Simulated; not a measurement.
Consider Sr3TiSn2O9 (perovskite [001] superlattice) (P4/mmm).

The structure was built from a prototype and need not be the compound's stable phase.

```xyz
15
Lattice="3.9696 0.0000 0.0000 0.0000 3.9696 0.0000 0.0000 0.0000 11.8730" Properties=species:S:1:pos:R:3 pbc="T T T"
Sr    0.0000    0.0000    0.9305
O     1.9848    1.9848    0.9436
Sn    1.9848    1.9848    2.9715
O     1.9848    0.0000    2.9651
O     0.0000    1.9848    2.9651
Sr    0.0000    0.0000    4.9914
O     1.9848    1.9848    4.9914
Sn    1.9848    1.9848    7.0114
O     1.9848    0.0000    7.0177
O     0.0000    1.9848    7.0177
Sr    0.0000    0.0000    9.0524
O     1.9848    1.9848    9.0392
Ti    1.9848    1.9848   10.9279
O     1.9848    0.0000   10.9279
O     0.0000    1.9848   10.9279
```

The structure was relaxed with LDA. The runs that relaxed it are not among those shown.

Gaps computed with an electronic-structure code without a self-energy: LDA 1.95 eV and LDA+SOC 1.94 eV.

Q: What gap should G0W0 on LDA give (4×4×2 mesh, 362 empty bands, screening to 90 eV, PAW set soft_1 files)?

About 3.95 eV: on its mesh the run moves the gap from 1.94 eV by +2.01 eV. Bands and cutoff are finite, so the gap is not at the basis limit. The miss can reach some tenths of an eV and take either sign; the mesh is an error of its own. The 4×4×2 mesh is coarse for this cell (its supercell is 16 Å along the shortest edge). The RPA ε∞ on it, from the LDA start, is 4.60 and 4.82; such meshes misread the long-range screening, most where the gap is narrow. The many-body steps are scalar-relativistic: spin-orbit coupling is not in them.

Measured cost of this study's runs, whether or not they are used above (Sr3TiSn2O9, 15 atoms, cutoff 420 eV), all on 4 threads of Arm Neoverse V1, shared host:

| run | level | k-mesh | empty bands | screening cutoff | frequencies | wall time |
| --- | --- | --- | --- | --- | --- | --- |
| SCF and bands | LDA | 6×6×2 | – | – | – | 18 s |
| G0W0 | LDA | 4×4×2 | 362 | 90 eV | contour deformation | 6.6 min |
| SCF and bands | LDA, spin-orbit | 6×6×2 | – | – | – | 74 s |

[Paths, hosts, dates, memory and timing lines, banners, echoed tables and standing remarks are left out of the program output.]

[Logs are printed without paths, hosts, clocks, repeated set-up lines and the standing remarks that a program may print on its own settings, such as how far it seeks lower states.]

[Runs of the session that timed out or met a known fault of the program may be left out.]

[Cells called generated may have been cut or substituted from an entry of the Crystallography Open Database or the Materials Project.]

[Hosts, paths, dates, database ids (printed as entryN), source tags and the programs' standing remarks are cut or masked in the printed files.]
